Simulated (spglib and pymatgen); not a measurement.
```cif
data_Al8Bi16Br8Cl32Te16
_chemical_formula_sum 'Al8 Bi16 Te16 Br8 Cl32'
_space_group_name_H-M_alt 'C2/c'
_space_group_IT_number 15
_space_group_name_Hall '-C 2yc'
_cell_length_a 21.62655
_cell_length_b 8.69871
_cell_length_c 13.77819
_cell_angle_alpha 90.000
_cell_angle_beta 99.068
_cell_angle_gamma 90.000
loop_
_atom_site_label
_atom_site_type_symbol
_atom_site_symmetry_multiplicity
_atom_site_Wyckoff_symbol
_atom_site_fract_x
_atom_site_fract_y
_atom_site_fract_z
_atom_site_occupancy
Al1 Al 8 f 0.26710 0.12270 0.32650 1
Bi1 Bi 8 f 0.06660 0.37820 0.11040 1
Bi2 Bi 8 f 0.06100 0.12800 0.61080 1
Te1 Te 8 f 0.07200 0.37310 0.45990 1
Te2 Te 8 f 0.42230 0.37670 0.03480 1
Br1 Br 4 e 0.00000 0.12460 0.25000 1
Br2 Br 4 e 0.00000 0.62540 0.25000 1
Cl1 Cl 8 f 0.21410 0.42160 0.08170 1
Cl2 Cl 8 f 0.20740 0.16700 0.59160 1
Cl3 Cl 8 f 0.32950 0.11260 0.21960 1
Cl4 Cl 8 f 0.16820 0.12860 0.26930 1
```

Q: Which lines does a powder of this crystal give with Ag Kα radiation (λ = 0.560885 Å)?

A: Simulated powder pattern, Ag Kα, λ = 0.560885 Å (kinematic, ideal powder, no thermal factors, no anomalous dispersion; the 30 strongest lines at most, above 1 %, up to 2θ = 30°):

```tsv
2θ (°)	d (Å)	I/Imax (%)	hkl
3.01	10.678	100	(200)
4.73	6.803	6.9	(002)
5.19	6.197	26	(-2 0 2)
8.22	3.911	11	(402)
8.46	3.801	8.3	(221)
9.04	3.559	12	(600)+(511)
10.25	3.139	53	(023)
10.36	3.105	41	(-2 2 3)
10.85	2.968	22	(602)
11.31	2.845	12	(-4 2 3)
11.64	2.766	23	(-6 2 1)
12.06	2.670	11	(800)+(-6 2 2)
12.45	2.586	6.5	(423)
14.04	2.295	9.6	(-8 2 1)
14.05	2.293	9.4	(-2 0 6)
14.41	2.236	9.0	(623)
14.46	2.229	5.9	(-4 2 5)
14.54	2.217	7.7	(-4 0 6)+(-1 3 4)
14.68	2.195	6.5	(225)
14.82	2.175	14	(040)
14.97	2.153	11	(-8 2 3)
15.12	2.131	6.6	(240)
15.95	2.022	10	(425)
17.32	1.863	7.8	(-10 2 3)+(10 2 1)
17.65	1.828	8.7	(625)
18.40	1.754	9.5	(642)
19.15	1.686	6.0	(840)
20.48	1.578	7.4	(-2 4 6)+(11 3 1)
20.82	1.552	5.5	(-4 4 6)
23.49	1.378	5.5	(-2 6 3)+(13 1 4)
```

Coordinates from mp-1200931 of the Materials Project (computed, not measured). By spglib and pymatgen, symprec 0.01 Å.
